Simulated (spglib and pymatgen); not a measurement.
Space group C2/m (No. 12); a = 13.112 Å, b = 8.708 Å, c = 5.757 Å, α = 90.00°, β = 91.40°, γ = 90.00°

```
atom  site  symmetry       x       y       z
----  ----  --------  ------  ------  ------
Gd      4i         m  0.3744  0.0000  0.1120
Gd      2c       2/m  0.5000  0.5000  0.5000
Ni      2a       2/m  0.0000  0.0000  0.0000
Ni      8j         1  0.1285  0.2502  0.5738
Ni      8j         1  0.0293  0.2585  0.1989
Ni      4i         m  0.1827  0.0000  0.7713
Ni      8j         1  0.2184  0.2632  0.1987
Ni      4i         m  0.1219  0.5000  0.3763
Ni      4i         m  0.1628  0.0000  0.2016
B       8j         1  0.2454  0.1026  0.4752
B       4h         2  0.5000  0.1168  0.5000
B       8j         1  0.3818  0.3183  0.0685
```

Question: Which reflections appear in the electron diffraction pattern down [101]?

Answer: one of each Friedel pair, out to 0.66 1/Å (kinematic intensities, thin crystal, no double diffraction; above 0.5 % of the strongest):

```csv
hkl,g (1/Å),d (Å),I (%)
2 0 -2,0.376,2.659,2.0
2 2 -2,0.441,2.269,4.7
2 -2 -2,0.441,2.269,4.7
040,0.459,2.177,100
2 4 -2,0.594,1.684,3.2
2 -4 -2,0.594,1.684,3.2
1 5 -1,0.604,1.655,1.4
1 -5 -1,0.604,1.655,1.4
3 3 -3,0.661,1.513,0.7
3 -3 -3,0.661,1.513,0.7
```

Structure: Materials Project mp-866774, relaxed with DFT. By spglib and pymatgen, symprec 0.01 Å.
